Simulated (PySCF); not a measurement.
Gas-phase reaction: GeSe + H₂S → H₂Se + GeS

Energies from PySCF (xtb for GFN2), thermal terms from the rigid-rotor harmonic-oscillator model, ideal gas at 1 bar. † marks an energy on the PBE0/def2-TZVP geometry and frequencies; other levels use their own. CCSD(T) freezes the core. All species are closed-shell singlets. B3LYP is the form with VWN-RPA correlation. Ge, Se: all electrons, no relativistic terms. CCSD(T) isn't extrapolated to the basis-set limit.

GFN2-xTB gives ΔH°(298 K) = 26 kJ.

### Question
What do CCSD(T)/def2-TZVPP†, PBE0/def2-SVP†, B3LYP/def2-TZVP† give?

### Answer
CCSD(T)/def2-TZVPP†: 25 kJ; PBE0/def2-SVP†: 21 kJ; B3LYP/def2-TZVP†: 25 kJ. For scale, ΔH°(298 K) is 26 kJ at this level, 21 kJ at ωB97M-V/def2-TZVP†, and runs from 19 to 29 kJ over the 20 levels computed († marks an energy on the PBE0/def2-TZVP geometry).
